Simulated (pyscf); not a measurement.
F–SiH(SiH₃)–GeH₃ + hydrogen (H₂) + water (H₂O) → H₃Si–SiH₂–GeH₃ + hydrogen fluoride (HF) + water (H₂O), a multi-bond step (singlet surface; F–Si, H–H, H–O broken, H–Si, F–H, H–O formed). PySCF, gas phase, ωB97X-D3(BJ)/def2-SVP geometries. Energies in kcal/mol from the separated reactants.

Small-basis levels: PySCF, no dispersion term, spherical d functions. AM1 to PM7: differences of heats of formation from MOPAC, which are fitted to 298 K values and so differ in kind from electronic energies by zero-point and thermal terms. GFN2-xTB: tblite. Cost: rough CPU time at the saddle relative to B3LYP/6-31G*+LANL2DZ, from one job on a shared machine.

```json
[
 {"level": "BP86/6-31G*+LANL2DZ", "barrier": "35.9", "reaction energy": "+30.5", "cost": "2"},
 {"level": "B3LYP/6-311+G**+LANL2DZ", "barrier": "[?]", "reaction energy": "+16.2", "cost": "2"},
 {"level": "PBE/def2-SVP", "barrier": "22.3", "reaction energy": "+21.8", "cost": "2"},
 {"level": "B3LYP/def2-SVP", "barrier": "33.7", "reaction energy": "+22.7", "cost": "2"},
  {"level": "GFN2-xTB", "barrier": "41.1", "reaction energy": "+32.2", "cost": "–"},
  {"level": "AM1", "barrier": "97.6", "reaction energy": "+19.3", "cost": "–"},
  {"level": "PM3", "barrier": "97.6", "reaction energy": "+34.8", "cost": "–"},
 {"level": "ωB97M-D3(BJ)/def2-TZVP", "barrier": "[?]", "reaction energy": "+22.4", "cost": "–"}
]
```

### Question
Some entries are withheld; supply them.

### Answer

- B3LYP/6-311+G**+LANL2DZ, barrier: 44.6
- ωB97M-D3(BJ)/def2-TZVP, barrier: 41.9

Against the last row the barrier runs from -19.6 (PBE/def2-SVP) to +55.7 kcal/mol (PM3). ωB97M-D3(BJ)/def2-TZVP has limits of its own. On the reactant side the descent ends in a complex (not fully relaxed), 6.0 kcal/mol under the separated species and 49.1 kcal/mol under the saddle at ωB97X-D3(BJ)/def2-TZVP. On the product side the descent ends in a bound adduct, 14.5 kcal/mol under the separated species and 35.0 kcal/mol under the saddle at ωB97X-D3(BJ)/def2-TZVP. One saddle was located; it need not be the lowest between these sides. In the def2 sets elements up to Kr have no core potential.
